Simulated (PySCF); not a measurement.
PySCF input file for GeH3O4, SMILES [O][Ge]([OH])([OH])[OH] (connectivity only; charge and spin as stated), charge -1, multiplicity 1, PBE/pcSseg-1. The structure is a stationary point at B3LYP-D3(BJ)/def2-SVPD. The multiplicity is an assumed one; no other spin state was optimised. The isomer is the one that the SMILES or the coordinates give; other isomers of the formula were not compared. Other conformers were not sampled.

```python
import numpy as np
from pyscf import gto, scf, dft
from pyscf.prop.nmr import rks as nmr

mol = gto.M(
    atom='''
    O    -1.40399794    1.11056043    0.22927040
    Ge   -0.10578394    0.05099329    0.03367516
    O    -0.40494019   -1.26505012   -1.20029524
    O     1.46930914    0.85268318   -0.49476213
    O     0.57601633   -0.91367400    1.42371952
    H    -1.25414660   -1.05527083   -1.60711462
    H     1.25803632    1.77677416   -0.67264053
    H     1.49009796   -0.62944471    1.53868977
    ''',
    basis='pcSseg-1',
    charge=-1,
    spin=0,
    max_memory=1600,
    verbose=3,
)
mf = dft.RKS(mol, xc='pbe')
mf.grids.level = 3
mf.conv_tol = 1e-10
mf.max_cycle = 100
mf.kernel()
n = nmr.NMR(mf)
n.verbose = 2
n.max_cycle_cphf = 60
sigma = n.kernel()
print('atom   isotropic/ppm   span/ppm')
for i, s in enumerate(sigma):
    w = np.linalg.eigvalsh((s + s.T) / 2)
    print(f'{mol.atom_symbol(i):2s}{i + 1:3d} {w.mean():14.3f} {w[2] - w[0]:11.3f}')
```

Output:

```
converged SCF energy = -2378.9859052606
atom   isotropic/ppm   span/ppm
O   1        170.485     153.114
Ge  2       1286.436     543.859
O   3        250.615     129.454
O   4        252.562     127.865
O   5        269.783     102.513
H   6         31.821      17.983
H   7         31.872      18.096
H   8         31.295      19.905
```

The calculation finished and met its thresholds.
